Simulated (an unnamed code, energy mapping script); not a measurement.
# Spin model of RbGdSe2 from collinear orders

Aim: the exchange couplings of RbGdSe2 from the energies of a few collinear orders, and the ordering temperature that they give.

Calculated with the unnamed code; PBE with U = 7 eV, J = 1 eV on Gd f, ortho-atomic projectors; plane waves, U on orthogonalised atomic orbitals unless named otherwise, collinear spin, no spin–orbit coupling.

### Step 1. The structure

The structure is trigonal, space group R-3m (No. 166). The conventional cell has a = 4.247 Å, b = 4.247 Å, c = 23.689 Å, α = 90.00°, β = 90.00°, γ = 120.00°. Nearest to Rb lie 6 Se at 3.41 Å. Nearest to Gd lie 6 Se at 2.91 Å. Se has 3 Gd at 2.91 Å and 3 Rb at 3.41 Å nearest. Farther neighbours and most contacts between anions are not listed.

Coordinates:

```cif
data_structure
_symmetry_space_group_name_H-M 'R-3m:H'
_symmetry_Int_Tables_number 166
_cell_length_a 4.2473
_cell_length_b 4.2473
_cell_length_c 23.6890
_cell_angle_alpha 90.000
_cell_angle_beta 90.000
_cell_angle_gamma 120.000
_cell_volume 370.09
loop_
_atom_site_label
_atom_site_type_symbol
_atom_site_symmetry_multiplicity
_atom_site_Wyckoff_symbol
_atom_site_fract_x
_atom_site_fract_y
_atom_site_fract_z
_atom_site_occupancy
Rb1 Rb 3 a 0.00000 0.00000 0.00000 1
Gd1 Gd 3 b 0.33333 0.66667 0.16667 1
Se1 Se 6 c 0.00000 0.00000 0.23314 1
```

With U and J typed apart the correction also acts on the shape of the shell and on Hund's coupling, which the single parameter U − J averages out.

### Step 2. Seed run in the crystal's own cell

A corrected shell can settle in several orbital fillings. One parallel run, with an occupation width a fifth wider than the orders use, therefore is to supply the occupation matrices. All orders start from them.

input.yaml

```yaml
crystal:
  lattice:
    - [2.12365, 1.226089899, 7.896333333]
    - [-2.12365, 1.226089899, 7.896333333]
    - [0.0, -2.452179798, 7.896333333]
  atoms:
    - { symbol: Rb, position: [0.0, 0.0, 0.0] }
    - { symbol: Gd, position: [0.5, 0.5, 0.5], spin: 7.0 }
    - { symbol: Se, position: [0.23314, 0.23314, 0.23314] }
    - { symbol: Se, position: [0.76686, 0.76686, 0.76686] }
magnetization:
  spin_polarized: true
kpoints:
  mp_grid: { grid: [7, 7, 7] }
hamiltonian:
  xc: pbe
  hubbard:
    sites: [{ species: Gd, l: f, u: 7.0, j: 1.0 }]
    projectors: ortho-atomic
scf:
  occupations: { method: fermi_dirac, width: 0.06 }
output:
  eigenvalues: true
```

Command:

```
$ dft run input.yaml --threads 4 --pin off --max-ram 8192MiB --backend cpu --events-out ev --progress --plain --runs-dir out
```

Numbers of over 12 decimals in the logs are rounded to 6 here.

Log:

```text
basis.fft_grid_basis auto: the FFT boxes are laid along the combinations [[1, 0, -1], [0, 1, -1], [0, 0, 1]] of the cell's own vectors, 4.247, 4.247 and 8.268 Å long. The dense box has 30×30×60 points. Along the cell's own vectors, as sized, it would have 60×60×60, 4.00 times as many. Of the 12 symmetry operations that the crystal satisfies within crystal.symmetry.tolerance (time reversal apart; of a slab, those that [...]
Engine: dft, aarch64-unknown-linux-gnu
Pseudopotentials: kind: paw
Pseudopotential: Rb, paw, valence charge 9, recommended cutoff 420 eV (normal), Rb.paw
Pseudopotential: Gd, paw, valence charge 18, recommended cutoff 420 eV (normal), Gd.paw
Pseudopotential: Se, paw, valence charge 16, recommended cutoff 420 eV (normal), Se.paw
Functional definition: PBE
  parameter kappa = 0.804
  parameter beta = 0.066725
  exchange = pbe_x(kappa = kappa, mu = beta*pi^2/3)
  correlation = pbe_c(beta = beta)
Crystal: 4 atoms, lattice volume = 123.362 Å³
Basis set: ecut = 420 eV, 2403 PW (Γ), FFT grids on a1−a3, a2−a3, a3
Bands: 40, of which v1, the nominal top of the filled ones, is band 30 counted from 1 (29 counted from 0)
Symmetry: 12 space group operations
Space group: R-3m (ITA 166), of the structure as read, at distance tolerance 5.0e-5 Å
Magnetic group: BNS 166.97 (UNI 1327), of the structure as read, at distance tolerance 5.0e-5 Å
k-points: 44 of 343
Non-local potential: Rb, projectors of the file, l = 0: 3, l = 1: 2, l = 2: 2
Non-local potential: Gd, projectors of the file, l = 0: 3, l = 1: 2, l = 2: 2, l = 3: 3
Non-local potential: Se, projectors of the file, l = 0: 2, l = 1: 2, l = 2: 3, l = 3: 1
PAW form: soft (Blöchl's): semilocal exchange-correlation on the pseudo side does not see the compensation charge
PAW one-centre angular grid: Rb, 110 points (default); XC on 64 Gauss nodes
PAW one-centre angular grid: Gd, 590 points (default); XC on 64 Gauss nodes
PAW one-centre angular grid: Se, 590 points (default); XC on 64 Gauss nodes
Initial density: superposition of atomic densities (chi_scale 0.1, normalization cell, long waves kept (reshape's long-wave potential 0.07 eV rms))
Starting moments: Σ|m| = 7 μB on 1 of 4 sites
Initial wavefunctions: pseudopotential atomic-orbital guess
Functional: x = pbe(κ = 0.804, μ = 0.219515), c = pbe(β = 0.066725)
SCF iter   1: F=—  HF=-23542.710531 eV  |F-HF|=—  |Δ(HF+E_count)|=         —  Δρ=1.41e-1 (↑1.41e-1 ↓1.23e-1)  dr2=7.42e0  dr2_m=1.88e1  M=6.907 μB ∫|m|=7.297 μB  β_m=1.00  ethr=3.10e-3  ⟨swp⟩=7.2  Hψ=13996  notcnv=0  defer=1
preconditioner: auto → Resta (q_TF=auto, 2.413 Å⁻¹)  ε∞=4.6  [insulator: Δε(μ)=0.264 eV  Ē_g=9.474 eV  σ=0.060 eV  W_gap=0.80  n_scr=30 (ndim 8)  ℏωp=18.0 eV  f_vac=0.017  D(μ)=1.01/eV (n_scr^D=2)  ε∞_Penn≈4.6]
[...]
SCF iter  10: F=—  HF=-23544.464831 eV  |F-HF|=—  |Δ(HF+E_count)|=   1.42e-4  Δρ=3.67e-5 (↑3.67e-5 ↓3.56e-5)  dr2=1.14e-5  dr2_m=9.26e-9  M=7.000 μB ∫|m|=7.232 μB  β_m=0.86  ethr=1.38e-7  ⟨swp⟩=2.0  Hψ=6047  notcnv=0  defer=175
SCF iter  11: F=—  HF=-23544.464843 eV  |F-HF|=—  |Δ(HF+E_count)|=   1.22e-5  Δρ=2.00e-5 (↑2.00e-5 ↓1.96e-5)  dr2=3.96e-6  dr2_m=3.94e-8  M=7.000 μB ∫|m|=7.232 μB  β_m=0.89  ethr=1.93e-8  ⟨swp⟩=2.0  Hψ=5960  notcnv=0  defer=176
SCF iter  12: F=—  HF=-23544.464849 eV  |F-HF|=—  |Δ(HF+E_count)|=   5.99e-6  Δρ=6.67e-6 (↑6.48e-6 ↓6.67e-6)  dr2=4.47e-7  dr2_m=6.03e-9  M=7.000 μB ∫|m|=7.232 μB  β_m=0.95  ethr=6.71e-9  ⟨swp⟩=2.0  Hψ=4610  notcnv=0  defer=176
SCF iter  13: F=-23544.464850 eV  HF=-23544.464850 eV  |F-HF|=2.73e-8  |Δ(HF+E_count)|=   7.70e-7  Δρ=1.30e-6 (↑1.30e-6 ↓1.28e-6)  dr2=1.83e-8  dr2_m=1.65e-10  M=7.000 μB ∫|m|=7.232 μB  ethr=1.69e-10  ⟨swp⟩=11.1  Hψ=15006  notcnv=0
SCF 1 converged in 13 iterations: F = -23544.464850 eV  dr2 = 1.83e-8
[...]
SCF converged after 13 iterations
Magnetization: 7.0000 μB (33.0000 up, 26.0000 down)
Absolute magnetization: 7.2271 μB (∫|ρ↑−ρ↓|, with the PAW one-centre terms)
Spin contamination: 0.0126 ħ² per cell (⟨S²⟩ above its minimum at these occupations)
Per-site moments (μB) at R_I (Å): [(-0.0029264, 1.407743), (7.012438, 1.202126), (-0.042547, 1.202126), (-0.042547, 1.202126)]
Free energy (F): -23544.464850 eV
Harris-Foulkes:  -23544.464850 eV  (|F-HF|=2.73e-8)
Internal energy: -23544.464850 eV  (E = F + TS)
E sigma→0 (E₀):  -23544.464850 eV
Entropy (-TS):   -0.000000 eV (-0.000 meV/atom)
Fermi energy:    8.155861 eV
--- Per-component energies (eV) ---
  E_band       = -930.023063
  E_kinetic    = 837.100178
  E_local      = -8984.456492  (includes V_loc(G=0)·N_el)
  E_nonlocal   = -734.787687
  E_hartree    = 4131.320017
  E_xc         = -576.158892
  E_vxc        = -591.206126  (∫ρ·V_xc dr)
  E_hubbard    = 0.134857  (on-site DFT+U / exact-exchange correction)
  E_vhub       = -20.823427  (the Hubbard potential's part of the band-sum identity)
  E_paw        = -12887.061212  (= ΣΔE_a)
  E_vpaw       = 301.517877  (= ΣTr[D̂ρ^β])
  E_aug_tail   = -0.001177  (compensation charges beyond the density's cutoff)
  E_ewald      = -5330.554442
  E_smearing   = -0.000000  (= −TS)
  E_closure    = 0.000000  (closes the sum)
  Σ components = -23544.464850   (vs F -23544.464850, Δ=0.00e0)
--- DFT+U+J on-site energies (Liechtenstein; fll double counting; per corrected site; eV) ---
  site 1 (l=f): U=7.0000  J=1.0000  Tr N=7.0310  E_int=127.615375  E_dc=127.480518  E_U=0.134857
--- Band table (eV; the first three rows and the last of 88) ---
  k-point 0 ↑: bands = [... 26 lower, -0.1429, 4.2509, 5.5577, 5.5577, 7.0461, 7.3374, 7.3374, 9.9599, ... 6 higher]
  k-point 1 ↑: bands = [... 26 lower, -0.1496, 4.4710, 5.3946, 5.6321, 6.4594, 7.0453, 7.0654, 9.8245, ... 6 higher]
  k-point 2 ↑: bands = [... 26 lower, -0.1579, 4.7415, 5.1445, 5.5715, 5.7606, 6.6672, 6.7883, 9.5157, ... 6 higher]
  k-point 43 ↓: bands = [... 26 lower, 10.2457, 10.8909, 10.8997, 11.0545, 11.0748, 11.0813, 11.0948, 11.1560, ... 6 higher]
Occupation matrices written to <dir>
```

Elapsed: 10 s, on 4 threads of Arm Neoverse V1, shared host; peak memory 0.72 GiB; 37 s of CPU time.

The column dr2 measures how far the density is from self-consistency, as an energy; F and HF (Harris–Foulkes) agree once it is small.

Numbers from this step:

| Property | Result |
| --- | --- |
| final state | ferromagnetic |
| electrons in the corrected shells | 7.031 e |
| largest moment | 7.012 μB |

### Step 3. Parallel start in cell A (8 atoms)

Each cell gets its own parallel run on the same mesh, so that most of the mesh error cancels in the differences.

input.yaml

```yaml
crystal:
  lattice:
    - [-4.2473, 0.0, 0.0]
    - [0.0, 7.356539394, 0.0]
    - [2.12365, -1.226089899, -7.896333333]
  atoms:
    - { symbol: Rb, position: [0.0, 0.0, 0.0] }
    - { symbol: Rb, position: [0.5, 0.5, 0.0] }
    - { symbol: Gd, position: [0.25, 0.75, 0.5], spin: 7.0 }
    - { symbol: Gd, position: [0.75, 0.25, 0.5], spin: 7.0 }
    - { symbol: Se, position: [0.65029, 0.88343, 0.30058] }
    - { symbol: Se, position: [0.15029, 0.38343, 0.30058] }
    - { symbol: Se, position: [0.84971, 0.61657, 0.69942] }
    - { symbol: Se, position: [0.34971, 0.11657, 0.69942] }
magnetization:
  spin_polarized: true
kpoints:
  mp_grid: { grid: [6, 4, 6] }
hamiltonian:
  xc: pbe
  hubbard:
    sites:
      - { species: Gd, l: f, u: 7.0, j: 1.0 }
      - { site: 2, l: f, u: 7.0, j: 1.0, starting_ns: [{ spin: up, occupation_matrix: gd2_major }, { spin: down, occupation_matrix: gd2_minor }] }
      - { site: 3, l: f, u: 7.0, j: 1.0, starting_ns: [{ spin: up, occupation_matrix: gd2_major }, { spin: down, occupation_matrix: gd2_minor }] }
    projectors: ortho-atomic
    occupation_matrices:
      gd2_major:
        matrix:
          - [0.999, 0.0, 0.0, 0.0, 0.0, 0.0, 0.0]
          - [0.0, 0.999, 0.0, 0.0, 0.0, 0.0, 0.0]
          - [0.0, 0.0, 0.999, 0.0, 0.0, 0.0, 0.0]
          - [0.0, 0.0, 0.0, 0.999, 0.0, 0.0, 0.0]
          - [0.0, 0.0, 0.0, 0.0, 0.999, 0.0, 0.0]
          - [0.0, 0.0, 0.0, 0.0, 0.0, 0.999, 0.0]
          - [0.0, 0.0, 0.0, 0.0, 0.0, 0.0, 0.999]
      gd2_minor:
        matrix:
          - [0.005, 0.0, 0.0, 0.0, 0.0, 0.0, 0.005]
          - [0.0, 0.004, 0.0, 0.0, -0.002, 0.0, 0.0]
          - [0.0, 0.0, 0.004, -0.002, 0.0, 0.0, 0.0]
          - [0.0, 0.0, -0.002, 0.008, 0.0, 0.0, 0.0]
          - [0.0, -0.002, 0.0, 0.0, 0.008, 0.0, 0.0]
          - [0.0, 0.0, 0.0, 0.0, 0.0, 0.003, 0.0]
          - [0.005, 0.0, 0.0, 0.0, 0.0, 0.0, 0.007]
scf:
  occupations: { method: fermi_dirac, width: 0.05 }
output:
  eigenvalues: true
```

Log:

```text
[...]
Crystal: 8 atoms, lattice volume = 246.724 Å³
Basis set: ecut = 420 eV, 4811 PW (Γ)
Bands: 80, of which v1, the nominal top of the filled ones, is band 59 counted from 1 (58 counted from 0)
Symmetry: 8 space group operations
[...]
k-points: 47 of 144
[...]
Starting moments: Σ|m| = 14 μB on 2 of 8 sites
[...]
SCF iter   1: F=—  HF=-47091.594386 eV  |F-HF|=—  |Δ(HF+E_count)|=         —  Δρ=3.45e-2 (↑3.45e-2 ↓2.74e-2)  dr2=9.35e0  dr2_m=8.71e-1  M=14.000 μB ∫|m|=14.347 μB  β_m=1.00  ethr=3.10e-3  ⟨swp⟩=6.3  Hψ=26990  notcnv=0  defer=35
[...]
SCF iter  12: F=-47088.929543 eV  HF=-47088.929543 eV  |F-HF|=3.35e-8  |Δ(HF+E_count)|=   9.87e-7  Δρ=1.31e-6 (↑1.27e-6 ↓1.31e-6)  dr2=3.49e-8  dr2_m=2.59e-11  M=14.000 μB ∫|m|=14.464 μB  ethr=8.47e-11  ⟨swp⟩=11.4  Hψ=34737  notcnv=0
SCF 1 converged in 12 iterations: F = -47088.929543 eV  dr2 = 3.49e-8
[...]
SCF converged after 12 iterations
Magnetization: 14.0000 μB (66.0000 up, 52.0000 down)
Absolute magnetization: 14.4544 μB (∫|ρ↑−ρ↓|, with the PAW one-centre terms)
[...]
Per-site moments (μB) at R_I (Å): [(-0.00292513, 1.407743), (-0.00292513, 1.407743), (7.012463, 1.202126), (7.012463, 1.202126), (-0.042579, 1.202126), (-0.042579, 1.202126), (-0.042579, 1.202126), (-0.042579, 1.202126)]
Free energy (F): -47088.929543 eV
[...]
Internal energy: -47088.929543 eV  (E = F + TS)
E sigma→0 (E₀):  -47088.929543 eV
Fermi energy:    8.152205 eV
[...]
--- Specified on-site occupations, and those of the state reported ---
  electrons in the specified blocks: 14.0640 specified, 14.0621 found
  site 3 (l=f) ↓: largest change of an orbital's occupation 0.0008; electrons 0.0390 specified, 0.0382 found; spectral distance 0.0011
[...]
site 2 (l=f) ↑: largest change of an orbital's occupation 0.0001; electrons 6.9930 specified, 6.9929 found; spectral distance 0.0001
[...]
--- Band table (eV; the first three rows and the last of 94) ---
  k-point 0 ↑: bands = [... 55 lower, 4.3171, 5.1397, 5.5576, 5.5578, 5.7830, 5.8362, 6.1430, 6.4930, ... 17 higher]
  k-point 1 ↑: bands = [... 55 lower, 4.3359, 5.1988, 5.5684, 5.5686, 5.7591, 5.7797, 6.2569, 6.5252, ... 17 higher]
  k-point 2 ↑: bands = [... 55 lower, 4.5400, 5.3094, 5.5908, 5.5909, 5.6850, 5.7164, 6.3966, 6.4599, ... 17 higher]
  k-point 46 ↓: bands = [... 55 lower, 10.9636, 11.0056, 11.0225, 11.0291, 11.0293, 11.0634, 11.0776, 11.0793, ... 17 higher]
Occupation matrices written to <dir>
```

Run time: 36 s. Hardware: 4 threads; peak memory 1.8 GiB.

Spin moment in the sphere by atom:

```csv
atom,spin moment in the sphere (μB)
Rb1,0.00
Rb2,0.00
Gd3,7.01
Gd4,7.01
Se5,-0.04
Se6,-0.04
Se7,-0.04
Se8,-0.04
```

The run ends ferromagnetic.

### Step 4. Run 2 (compensated +−; cell A, 8 atoms)

This order reverses 4 of the 6 neighbours at 4.25 Å, 4 of the 6 neighbours at 7.36 Å and 2 of the 6 neighbours at 8.27 Å, counted for an average magnetic atom.

input.yaml: that of step 3 with these lines changed.

```diff
@@ -9,3 +9,3 @@
     - { symbol: Gd, position: [0.25, 0.75, 0.5], spin: 7.0 }
-    - { symbol: Gd, position: [0.75, 0.25, 0.5], spin: 7.0 }
+    - { symbol: Gd, position: [0.75, 0.25, 0.5], spin: -7.0 }
     - { symbol: Se, position: [0.65029, 0.88343, 0.30058] }
@@ -24,3 +24,3 @@
       - { site: 2, l: f, u: 7.0, j: 1.0, starting_ns: [{ spin: up, occupation_matrix: gd2_major }, { spin: down, occupation_matrix: gd2_minor }] }
-      - { site: 3, l: f, u: 7.0, j: 1.0, starting_ns: [{ spin: up, occupation_matrix: gd2_major }, { spin: down, occupation_matrix: gd2_minor }] }
+      - { site: 3, l: f, u: 7.0, j: 1.0, starting_ns: [{ spin: up, occupation_matrix: gd2_minor }, { spin: down, occupation_matrix: gd2_major }] }
     projectors: ortho-atomic
```

Log:

```text
[...]
Crystal: 8 atoms, lattice volume = 246.724 Å³
Basis set: ecut = 420 eV, 4811 PW (Γ)
Bands: 80, of which v1, the nominal top of the filled ones, is band 59 counted from 1 (58 counted from 0)
Symmetry: 4 space group operations
[...]
k-points: 47 of 144
[...]
Starting moments: Σ|m| = 14 μB on 2 of 8 sites
Starting magnetic order: antiferromagnet; a translation exchanges its spin sublattices: spin-degenerate at every k-point
[...]
SCF iter   1: F=—  HF=-47091.601239 eV  |F-HF|=—  |Δ(HF+E_count)|=         —  Δρ=3.11e-2 (↑3.11e-2 ↓3.11e-2)  dr2=9.39e0  dr2_m=8.62e-1  M=0.000 μB ∫|m|=14.286 μB  β_m=1.00  ethr=3.10e-3  ⟨swp⟩=6.0  Hψ=13538  notcnv=0  defer=24
[...]
SCF iter  13: F=-47088.931252 eV  HF=-47088.931251 eV  |F-HF|=8.37e-8  |Δ(HF+E_count)|=   1.11e-6  Δρ=2.16e-6 (↑2.16e-6 ↓2.16e-6)  dr2=6.14e-8  dr2_m=4.00e-9  M=0.000 μB ∫|m|=14.376 μB  ethr=8.47e-11  ⟨swp⟩=11.4  Hψ=21507  notcnv=0
SCF 1 converged in 13 iterations: F = -47088.931252 eV  dr2 = 6.14e-8
[...]
SCF converged after 13 iterations
Magnetization: 0.0000 μB (59.0000 up, 59.0000 down)
Absolute magnetization: 14.3746 μB (∫|ρ↑−ρ↓|, with the PAW one-centre terms)
[...]
Per-site moments (μB) at R_I (Å): [(2.405411699641331e-16, 1.407743), (-2.405079248127149e-16, 1.407743), (7.015265, 1.202126), (-7.015265, 1.202126), (-0.013754, 1.202126), (0.013754, 1.202126), (-0.013754, 1.202126), (0.013754, 1.202126)]
Free energy (F): -47088.931252 eV
[...]
Internal energy: -47088.931252 eV  (E = F + TS)
E sigma→0 (E₀):  -47088.931252 eV
Fermi energy:    8.197416 eV
[...]
--- Specified on-site occupations, and those of the state reported ---
  electrons in the specified blocks: 14.0640 specified, 14.0620 found
[...]
--- Band table (eV; the first three rows and the last of 94) ---
  k-point 0 ↑: bands = [... 55 lower, 6.4785, 6.9615, 7.2579, 7.2589, 9.4645, 10.1709, 10.2317, 10.3122, ... 17 higher]
  k-point 1 ↑: bands = [... 55 lower, 6.5111, 6.7485, 7.2292, 7.2302, 9.3723, 10.2428, 10.3015, 10.4449, ... 17 higher]
  k-point 2 ↑: bands = [... 55 lower, 6.4464, 6.5706, 7.1716, 7.1727, 9.1979, 10.2653, 10.3215, 10.4603, ... 17 higher]
  k-point 46 ↓: bands = [... 55 lower, 6.2389, 6.4343, 6.5100, 6.5807, 9.2264, 9.4237, 10.9828, 11.0016, ... 17 higher]
Occupation matrices written to <dir>
```

Run time: 21 s. Hardware: 4 threads; peak memory 1.7 GiB; 81 s of CPU time.

Spin moment in the sphere by atom:

```csv
atom,spin moment in the sphere (μB)
Rb1,0.00
Rb2,0.00
Gd3,7.02
Gd4,-7.02
Se5,-0.01
Se6,0.01
Se7,-0.01
Se8,0.01
```

The run ends antiferromagnetic, 0.85 meV a magnetic atom below the parallel order of its cell.

### Step 5. Parallel start in cell B (12 atoms)

The parallel order again, as the reference for this cell.

input.yaml

```yaml
crystal:
  lattice:
    - [-6.37095, -3.678269697, 0.0]
    - [-6.37095, 3.678269697, 0.0]
    - [-2.12365, -1.226089899, -7.896333333]
  atoms:
    - { symbol: Rb, position: [0.666666667, 0.666666667, 0.0] }
    - { symbol: Rb, position: [0.333333333, 0.333333333, 0.0] }
    - { symbol: Rb, position: [0.0, 0.0, 0.0] }
    - { symbol: Gd, position: [0.166666667, 0.666666667, 0.5], spin: 7.0 }
    - { symbol: Gd, position: [0.833333333, 0.333333333, 0.5], spin: 7.0 }
    - { symbol: Gd, position: [0.5, 0.0, 0.5], spin: 7.0 }
    - { symbol: Se, position: [0.899806667, 0.666666667, 0.30058] }
    - { symbol: Se, position: [0.566473333, 0.333333333, 0.30058] }
    - { symbol: Se, position: [0.23314, 0.0, 0.30058] }
    - { symbol: Se, position: [0.433526667, 0.666666667, 0.69942] }
    - { symbol: Se, position: [0.100193333, 0.333333333, 0.69942] }
    - { symbol: Se, position: [0.76686, 0.0, 0.69942] }
magnetization:
  spin_polarized: true
kpoints:
  mp_grid: { grid: [4, 4, 4] }
hamiltonian:
  xc: pbe
  hubbard:
    sites:
      - { species: Gd, l: f, u: 7.0, j: 1.0 }
      - { site: 3, l: f, u: 7.0, j: 1.0, starting_ns: [{ spin: up, occupation_matrix: gd2_major }, { spin: down, occupation_matrix: gd2_minor }] }
      - { site: 4, l: f, u: 7.0, j: 1.0, starting_ns: [{ spin: up, occupation_matrix: gd2_major }, { spin: down, occupation_matrix: gd2_minor }] }
      - { site: 5, l: f, u: 7.0, j: 1.0, starting_ns: [{ spin: up, occupation_matrix: gd2_major }, { spin: down, occupation_matrix: gd2_minor }] }
    projectors: ortho-atomic
    occupation_matrices:
      gd2_major:
        matrix:
          - [0.999, 0.0, 0.0, 0.0, 0.0, 0.0, 0.0]
          - [0.0, 0.999, 0.0, 0.0, 0.0, 0.0, 0.0]
          - [0.0, 0.0, 0.999, 0.0, 0.0, 0.0, 0.0]
          - [0.0, 0.0, 0.0, 0.999, 0.0, 0.0, 0.0]
          - [0.0, 0.0, 0.0, 0.0, 0.999, 0.0, 0.0]
          - [0.0, 0.0, 0.0, 0.0, 0.0, 0.999, 0.0]
          - [0.0, 0.0, 0.0, 0.0, 0.0, 0.0, 0.999]
      gd2_minor:
        matrix:
          - [0.005, 0.0, 0.0, 0.0, 0.0, 0.0, 0.005]
          - [0.0, 0.004, 0.0, 0.0, -0.002, 0.0, 0.0]
          - [0.0, 0.0, 0.004, -0.002, 0.0, 0.0, 0.0]
          - [0.0, 0.0, -0.002, 0.008, 0.0, 0.0, 0.0]
          - [0.0, -0.002, 0.0, 0.0, 0.008, 0.0, 0.0]
          - [0.0, 0.0, 0.0, 0.0, 0.0, 0.003, 0.0]
          - [0.005, 0.0, 0.0, 0.0, 0.0, 0.0, 0.007]
scf:
  occupations: { method: fermi_dirac, width: 0.05 }
output:
  eigenvalues: true
```

Log:

```text
[...]
Crystal: 12 atoms, lattice volume = 370.086 Å³
Basis set: ecut = 420 eV, 7253 PW (Γ)
Bands: 119, of which v1, the nominal top of the filled ones, is band 89 counted from 1 (88 counted from 0)
Symmetry: 12 space group operations
[...]
k-points: 24 of 64
[...]
Starting moments: Σ|m| = 21 μB on 3 of 12 sites
[...]
k-point 0 ↑: bands = [... 85 lower, 5.0032, 5.2216, 5.2216, 5.5576, 5.5576, 5.9322, 5.9322, 5.9339, ... 26 higher]
  k-point 1 ↑: bands = [... 85 lower, 5.0025, 5.2223, 5.2223, 5.5794, 5.5794, 5.9170, 5.9170, 5.9498, ... 26 higher]
  k-point 2 ↑: bands = [... 85 lower, 5.0017, 5.2230, 5.2230, 5.6023, 5.6023, 5.9105, 5.9105, 5.9570, ... 26 higher]
  k-point 23 ↓: bands = [... 85 lower, 11.0123, 11.0123, 11.0224, 11.0233, 11.0233, 11.0699, 11.0699, 11.0776, ... 26 higher]
Occupation matrices written to <dir>
[key lines of the parts left out:]
SCF converged after 12 iterations
Magnetization: 21.0000 μB (99.0000 up, 78.0000 down)
Free energy (F): -70633.396300 eV
Fermi energy:    8.149890 eV
```

It took 48 s on 4 threads; peak memory 2.4 GiB; 3.1 min of CPU time.

The run ends ferromagnetic. For each magnetic atom its energy differs from the parallel run of the first cell by -0.66 meV, an error that one common reference would have brought in.

(Continued in part 2 of 2.)

[Logs and program files are shortened in this print: banners, set-up blocks, solver, clock and traceback lines can be left out without a mark of their own.]

[Logs are printed without paths, hosts, clocks, repeated set-up lines and the standing remarks that a program may print on its own settings, such as how far it seeks lower states.]

[Hosts, paths, dates, database ids (printed as entryN), source tags and the programs' standing remarks are cut or masked in the printed files.]

[Where a cell is said to come from a database of computed structures, the database is the Materials Project.]
